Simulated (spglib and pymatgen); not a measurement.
Space group P6₃/mmc (No. 194); a = b = 2.856 Å, c = 9.863 Å, α = β = 90.00°, γ = 120.00°

```json
[
 {"atom": "Re", "site": "4f", "symmetry": "3m.", "x": "0.6667", "y": "0.3333", "z": "0.1084"},
 {"atom": "C", "site": "2c", "symmetry": "-6m2", "x": "0.3333", "y": "0.6667", "z": "0.2500"}
]
```

Q: Do the factor-group analysis of the Γ-point phonons.

A: Point group 6/mmm, 6 atoms in the primitive cell, 18 modes. Γ = A1g + 2B1g + E1g + 2E2g + 2A2u + B2u + 2E1u + E2u. Acoustic: A2u + E1u. IR active: A2u + E1u. Raman active: A1g + E1g + 2E2g. Silent: 2B1g + B2u + E2u. (Labels as in phonopy's character tables, standard setting.)

The structure is the DFT-relaxed one (GGA, GGA+U or r2SCAN) of Materials Project entry mp-974437. Worked out with spglib and pymatgen to 0.01 Å.
